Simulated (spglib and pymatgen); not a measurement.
```
CELL_PARAMETERS angstrom
      0.00000     3.64120     3.64120
      3.64120     0.00000     3.64120
      3.64120     3.64120     0.00000
ATOMIC_POSITIONS crystal
  Hf 0.25000 0.25000 0.25000
  Hf 0.00000 0.00000 0.00000
  Zn 0.62500 0.62500 0.12500
  Zn 0.62500 0.12500 0.62500
  Zn 0.62500 0.62500 0.62500
  Zn 0.12500 0.62500 0.62500
```

Q: Give it as an XYZ file.

A: 
```xyz
6
Lattice="0.0000 3.6412 3.6412 3.6412 0.0000 3.6412 3.6412 3.6412 0.0000" Properties=species:S:1:pos:R:3 pbc="T T T"
Hf     1.8206     1.8206     1.8206
Hf     0.0000     0.0000     0.0000
Zn     2.7309     2.7309     4.5515
Zn     2.7309     4.5515     2.7309
Zn     4.5515     4.5515     4.5515
Zn     4.5515     2.7309     2.7309
```

Structure: Materials Project mp-514, relaxed with DFT. By spglib and pymatgen, symprec 0.01 Å.
